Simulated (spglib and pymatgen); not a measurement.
KBa2I5: monoclinic, a = 10.3826 Å, b = 9.3243 Å, c = 14.9507 Å, α = 90.00°, β = 90.29°, γ = 90.00°.

Q: Compute d for (2 2 -1) and (-1 0 2) and their interplanar angle.

A: d(2 2 -1) = 3.381 Å, d(-1 0 2) = 6.081 Å, angle between normals 124.2°; both lie in the zone [4 -3 2].

Q: Give the spacings of the planes (1 3 -2) and (0 -2 3) and the angle between them.

A: d(1 3 -2) = 2.768 Å, d(0 -2 3) = 3.405 Å, angle between normals 154.5°; both lie in the zone [5 -3 -2].

Q: Compute d for (3 -2 1) and (2 -2 1) and their interplanar angle.

A: d(3 -2 1) = 2.730 Å, d(2 -2 1) = 3.376 Å, angle between normals 11.5°; both lie in the zone [0 -1 -2].

Structure: Materials Project mp-1211784, relaxed with DFT. By spglib and pymatgen, symprec 0.01 Å.
